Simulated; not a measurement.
Ga7P7H20 nanodot (charge 0, multiplicity 1)

Calculation: the program with PBE0-D3(BJ)/def2-SVP // PBE-D3(BJ)/def2-SVP.

```yaml
HOMO: -6.83 eV
dipole_moment: 2.554 e·Å
LUMO: -1.25 eV
HOMO–LUMO gap: 5.58 eV
vertical ionisation energy (Delta-SCF): 8.13 eV
total_energy: -431863.80 eV
```

```xyz
34

P     -2.0391     0.6143     0.6093
Ga    -0.7987    -0.7885     2.0499
Ga    -0.7962     2.0553    -0.7909
P      0.6014    -2.0327     0.6097
P      0.6018     0.6138    -2.0356
Ga     2.0402    -0.7914    -0.7948
Ga    -3.6202    -0.7358    -0.7290
P     -1.9742    -1.9703    -1.9716
Ga    -0.7295    -3.6183    -0.7426
Ga    -0.7265    -0.7435    -3.6191
P      0.7077     0.7072     3.2972
P      0.7099     3.2980     0.7097
Ga     2.2178     2.2132     2.2156
P      3.2943     0.7044     0.7047
H     -2.7909     1.4762     1.4721
H     -1.5920    -1.5775     3.1566
H     -1.5864     3.1652    -1.5786
H      1.4667    -2.7804     1.4727
H      1.4672     1.4752    -2.7849
H      3.1422    -1.5855    -1.5894
H     -4.3661     0.3139    -1.6472
H     -4.3466    -1.6588     0.3304
H     -2.8035    -2.7972    -2.7992
H      0.3349    -4.3356    -1.6672
H     -1.6441    -4.3723     0.3042
H      0.3407    -1.6703    -4.3297
H     -1.6394     0.2996    -4.3803
H     -0.0253     1.4948     4.2415
H      1.4945    -0.0345     4.2353
H     -0.0238     4.2409     1.4982
H      1.4982     4.2375    -0.0286
H      3.1281     3.1176     3.1222
H      4.2347    -0.0366     1.4894
H      4.2363     1.4900    -0.0334
```
Charge 0, spin multiplicity 1.
